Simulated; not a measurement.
# Worked example: self-consistent single point of LuTl3 (P1, 4 atoms in the cell) in the unnamed code

Level of theory: LDA (PW92), harder PAW files (source: dft) made with PBE (plane waves; the unnamed code).

The input file:

Input for the unnamed code:
```yaml
crystal:
  lattice:
    - [4.63800000, 0.00000000, 0.00000000]
    - [0.00000000, 4.63800000, 0.00000000]
    - [0.00000000, 0.00000000, 4.63800000]
  atoms:
    - { symbol: Lu, position: [-0.00506100, 0.00248900, -0.00390000] }
    - { symbol: Tl, position: [0.00539500, 0.50162400, 0.50227600] }
    - { symbol: Tl, position: [0.49995200, -0.00143200, 0.50122800] }
    - { symbol: Tl, position: [0.49971400, 0.49731900, 0.00039700] }
basis:
  ecutwfc: 50.0 Ry
kpoints:
  mp_grid: { grid: [6, 6, 6], shift: [0.5, 0.5, 0.5] }
hamiltonian:
  xc: lda
  pseudopotentials: { kind: paw, source: dft }
scf:
  occupations: { method: cold, width: 0.02 Ry }
output:
  forces: true
  eigenvalues: true
  stress: true
```

Output, abridged:

```
WARN dft: RAYON_NUM_THREADS=1 ignored (pool sized by the plan → 1); use --threads N
Pseudopotentials: kind: paw
Pseudopotential: Lu, paw, valence charge 25
Pseudopotential: Tl, paw, valence charge 21
Crystal: 4 atoms, lattice volume = 99.768 Å³
Basis set: ecut = 680.2846561497 eV, 3959 PW (Γ)
Bands: 53, of which v1, the nominal top of the filled ones, is band 44 counted from 1 (43 counted from 0)
Symmetry: 1 space group operations
Space group: P1 (ITA 1), of the structure as read, at distance tolerance 4.6e-5 Å
k-points: 108 of 216 (time reversal used)
PAW frozen core: Lu, regenerated for the run's functional, and the local potential with it
PAW frozen core: Tl, regenerated for the run's functional, and the local potential with it
Initial density: superposition of atomic densities (chi_scale 0.1, normalization cell, long waves kept (reshape's long-wave potential 0.00 eV rms))
Initial wavefunctions: pseudopotential atomic-orbital guess
Eigensolver: davidson
Functional: x = slater, c = lda
SCF iter   1: F=—  HF=-57263.700248 eV  |F-HF|=—  |Δ(HF+E_count)|=         —  Δρ=4.86e-2  dr2=4.15e0  ethr=3.10e-3  ⟨swp⟩=5.3  Hψ=24100  notcnv=0
all-band conjugate gradients solve this SCF's bands
preconditioner: auto → Resta (q_TF=auto, 2.672 Å⁻¹)
SCF iter   2: F=—  HF=-57262.636135 eV  |F-HF|=—  |Δ(HF+E_count)|=    1.06e0  S|Δr|=    0.00e0  Δρ=1.79e-2  dr2=5.03e-1  ethr=3.10e-3  ⟨swp⟩=4.1  Hψ=11247  notcnv=0  defer=212
SCF iter   3: F=—  HF=-57262.490087 eV  |F-HF|=—  |Δ(HF+E_count)|=   1.46e-1  S|Δr|=    0.00e0  Δρ=1.23e-2  dr2=9.56e-2  ethr=5.72e-4  ⟨swp⟩=2.3  Hψ=9776  notcnv=0  defer=212
SCF iter   4: F=—  HF=-57262.464958 eV  |F-HF|=—  |Δ(HF+E_count)|=   2.51e-2  S|Δr|=    0.00e0  Δρ=5.92e-3  dr2=2.09e-2  ethr=1.09e-4  ⟨swp⟩=2.8  Hψ=10280  notcnv=0  defer=212
SCF iter   5: F=—  HF=-57262.461631 eV  |F-HF|=—  |Δ(HF+E_count)|=   3.33e-3  S|Δr|=    0.00e0  Δρ=1.14e-3  dr2=1.53e-3  ethr=2.37e-5  ⟨swp⟩=2.0  Hψ=10730  notcnv=0  defer=212
SCF iter   6: F=—  HF=-57262.461234 eV  |F-HF|=—  |Δ(HF+E_count)|=   3.97e-4  S|Δr|=    0.00e0  Δρ=3.14e-4  dr2=1.33e-4  ethr=1.74e-6  ⟨swp⟩=2.1  Hψ=7943  notcnv=0  defer=212
SCF iter   7: F=—  HF=-57262.461199 eV  |F-HF|=—  |Δ(HF+E_count)|=   3.49e-5  S|Δr|=    0.00e0  Δρ=5.77e-5  dr2=3.27e-6  ethr=1.52e-7  ⟨swp⟩=2.3  Hψ=9328  notcnv=0  defer=212
SCF iter   8: F=—  HF=-57262.461199 eV  |F-HF|=—  |Δ(HF+E_count)|=   1.80e-7  S|Δr|=    0.00e0  Δρ=1.54e-5  dr2=1.44e-7  ethr=3.71e-9  ⟨swp⟩=2.3  Hψ=10183  notcnv=0  defer=212
SCF iter   9: F=-57262.461199 eV  HF=-57262.461199 eV  |F-HF|=7.13e-9  |Δ(HF+E_count)|=   3.14e-8  S|Δr|=    0.00e0  Δρ=3.94e-6  dr2=9.52e-9  ethr=1.14e-10  ⟨swp⟩=15.0  Hψ=32225  notcnv=0
SCF 1 converged in 9 iterations: F = -57262.461199 eV  dr2 = 9.52e-9
SCF converged after 9 iterations
Stability not checked (fill_not_monotonic)
Free energy (F): -57262.461199 eV
Harris-Foulkes:  -57262.461199 eV  (|F-HF|=7.13e-9)
Internal energy: -57262.451123 eV  (E = F + TS)
E sigma→0 (E₀):  -57262.457841 eV
Entropy (-TS):   -0.010076 eV (-2.519 meV/atom)
Fermi energy:    15.064546 eV
Step filling:    the computed levels leave a gap of 0.0004 eV = 0.0 smearing widths
--- Per-component energies (eV) ---
  E_band       = -1479.973817
  E_kinetic    = 2295.817856
  E_local      = -20454.254663  (includes V_loc(G=0)·N_el)
  E_nonlocal   = 6045.294732
  E_hartree    = 7023.788339
  E_xc         = -2187.902236
  E_vxc        = -1097.436641  (∫ρ·V_xc dr)
  E_paw        = -36169.078494  (= ΣΔE_a)
  E_vpaw       = -2316.977069  (= ΣTr[D̂ρ^β])
  E_aug_tail   = -0.000018  (compensation charges beyond the density's cutoff)
  E_ewald      = -13820.323007
  E_core_change = 4.206368  (= ΣΔE_core)
  E_smearing   = -0.010076  (= −TS)
  E_closure    = -0.000000  (closes the sum)
  Σ components = -57262.461199   (vs F -57262.461199, Δ=0.00e0)
--- Forces (eV/Å), atoms counted from 1 ---
  atom   1  Lu     0.05676031    -0.04106891     0.08411479
  atom   2  Tl    -0.07198801    -0.00418855    -0.06428749
  atom   3  Tl     0.00642077     0.00636317    -0.05397307
  atom   4  Tl     0.00880921     0.03889318     0.03414745
  max |Σ_I F_I| component: 2.28e-6 eV/Å
--- Stress (GPa, compression-positive) ---
       -2.026205      -0.003581       0.007191
       -0.003581      -2.033174       0.001288
        0.007191       0.001288      -2.039908
  P = ⅓ Tr σ = -2.0331 GPa (-20.331 kbar)
  The stress holds the Pulay correction. Without it, at fixed plane waves, as pw.x and ABINIT print it: P = -2.0426 GPa
--- Band table (eV; the first three rows and the last of 108) ---
  k-point 0: bands = ["-111.8290", "-111.8286", "-111.8285", "-56.8153", "-56.8144", "-56.8142", "-56.7867", "-56.7866", "-56.7865", "-56.7860", "-56.7859", "-56.7858", "-41.7737", "-12.4166", "-12.4161", "-12.4158", "2.9875", "3.0404", "3.0496", [...]
  k-point 1: bands = ["-111.8290", "-111.8286", "-111.8285", "-56.8157", "-56.8141", "-56.8132", "-56.7875", "-56.7873", "-56.7866", "-56.7860", "-56.7857", "-56.7855", "-41.7736", "-12.4227", "-12.4164", "-12.4162", "3.0591", "3.0946", "3.1577", [...]
  k-point 2: bands = ["-111.8289", "-111.8287", "-111.8286", "-56.8158", "-56.8139", "-56.8124", "-56.7882", "-56.7877", "-56.7866", "-56.7859", "-56.7857", "-56.7853", "-41.7736", "-12.4291", "-12.4167", "-12.4164", "3.1039", "3.2286", "3.3519", [...]
  k-point 107: bands = ["-111.8289", "-111.8287", "-111.8285", "-56.8158", "-56.8138", "-56.8125", "-56.7882", "-56.7877", "-56.7865", "-56.7860", "-56.7858", "-56.7853", "-41.7736", "-12.4292", "-12.4167", "-12.4164", "3.1041", "3.2281", "3.3513", [...]
```

The run converged in 9 iterations.

The starting cell comes from a database of published, mostly measured structures (it also holds non-ambient and calculated ones), without a prior relaxation at this level. Its atoms were displaced at random from the sites of space group no. 221. Spin-orbit coupling is off. The unnamed code's pressure includes its estimate of the finite-basis (Pulay) stress.

Cost on one core of a shared machine: roughly 2 min.
